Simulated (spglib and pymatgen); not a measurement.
Total pair distribution g(r) of the ideal crystal, all pairs weighted alike, broadened by a Gaussian of σ = 0.08 Å:

(r (Å), g(r)): (4.4, 0.00); (4.5, 0.01); (4.6, 0.50); (4.7, 5.29); (4.8, 11.75); (4.9, 5.47); (5.0, 0.53); (5.1, 0.01); (5.2, 0.00); (5.3, 0.06); (5.4, 1.29); (5.5, 5.66); (5.6, 5.20); (5.7, 1.00); (5.8, 0.04); (5.9, 0.00); (6.0, 0.00)

Task: To which candidate does the pair distribution belong?
(A) CsK3, P6₃/mmc (No. 194), a = b = 9.9703 Å, c = 8.2043 Å, α = β = 90.00°, γ = 120.00°
(B) CsK3, Fm-3m (No. 225), a = b = c = 11.0937 Å, α = β = γ = 90.00°
(C) CsK3, I4/mmm (No. 139), a = b = 7.0243 Å, c = 14.1272 Å, α = β = γ = 90.00°
(D) CsK3, Pm-3m (No. 221), a = b = c = 7.0343 Å, α = β = γ = 90.00°

Result: B, CsK3, Fm-3m (No. 225), a = b = c = 11.0937 Å, α = β = γ = 90.00°

Other candidates: CsK3, DFT-relaxed, Materials Project mp-1183958; CsK3, DFT-relaxed, Materials Project mp-1185543; CsK3, DFT-relaxed, Materials Project mp-1185558.

Coordinates from mp-1185554 of the Materials Project (computed, not measured). Worked out with spglib and pymatgen to 0.01 Å.
